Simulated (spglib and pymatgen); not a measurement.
**CsSc(WO$_{4}$)$_{2}$: one structure**

The cell below is in an arbitrary setting: basis, origin, orientation and order of atoms are not standard.

```xyz
12
Lattice="2.9636 5.1331 0.0000 5.9272 0.0000 8.1058 0.0000 0.0000 -8.1058" Properties=species:S:1:pos:R:3 pbc="T T T"
Cs     4.3791     4.4822    -3.6575
O      7.3428     2.7711     4.8870
O      4.3792     1.0601     4.0098
O      1.4155     1.0349    -0.8737
O      5.8391     3.6393    -0.8737
O      4.3791     2.7964     1.6645
O      2.9192     3.6393    -0.8737
O      5.8828     0.1920     1.6645
O      2.8755     0.1920     1.6645
Sc     4.3791     4.4822     0.3954
W      7.3428     2.7711     6.6665
W      4.3792     1.0601     2.2302
```

Problem. Determine the space group and list the independent atoms.

Solution. Trigonal, point group -3m, Pearson symbol hP12; the primitive cell holds 12 atoms. Sites, in one of the equivalent choices of origin:

Space group P-3m1 (No. 164); a = 5.927 Å, b = 5.927 Å, c = 8.106 Å, α = 90.00°, β = 90.00°, γ = 120.00°

```csv
atom,site,symmetry,x,y,z
Cs,1a,-3m.,0.0000,0.0000,0.0000
Sc,1b,-3m.,0.0000,0.0000,0.5000
W,2d,3m.,0.3333,0.6667,0.2736
O,6i,.m.,0.1642,0.3284,0.3434
O,2d,3m.,0.3333,0.6667,0.0541
```

The structure is the DFT-relaxed one (GGA, GGA+U or r2SCAN) of Materials Project entry mp-1213157. Worked out with spglib and pymatgen to 0.01 Å.
